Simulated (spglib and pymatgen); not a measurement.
Space group Immm (No. 71); a = 3.478 Å, b = 3.834 Å, c = 12.410 Å, α = β = γ = 90.00°

```
atom  site  symmetry       x       y       z
----  ----  --------  ------  ------  ------
Ce      4i       mm2  0.0000  0.0000  0.3539
Mn      2a       mmm  0.0000  0.0000  0.0000
N       4i       mm2  0.0000  0.0000  0.1627
N       2d       mmm  0.0000  0.5000  0.0000
```

Q: How many optical modes are there at Γ, of which symmetry, and which show in IR and Raman spectra?

A: Point group mmm, 6 atoms in the primitive cell, 18 modes. Γ = 2Ag + 2B2g + 2B3g + 4B1u + 4B2u + 4B3u. Acoustic: B1u + B2u + B3u. IR active: 3B1u + 3B2u + 3B3u. Raman active: 2Ag + 2B2g + 2B3g. Silent: none. (Labels as in phonopy's character tables, standard setting.)

Q: State what symmetry allows for the dielectric, piezoelectric and elastic tensors.

A: 
| Property | Value |
|---|---|
| Point group | mmm |
| Centre of inversion | yes |
| Chiral (Sohncke) group | no |
| Spontaneous polarisation | forbidden |
| Dielectric tensor | 3 independent; non-zero ε11, ε22, ε33 |
| Piezoelectric tensor | all zero |
| Elastic tensor | 9 independent; non-zero C11, C12, C13, C22, C23, C33, C44, C55, C66 |

(Cartesian frame: a along x, b in the xy plane; Voigt indices.)

Structure: Materials Project mp-10068, relaxed with DFT. (spglib and pymatgen; tolerance 0.01 Å.)
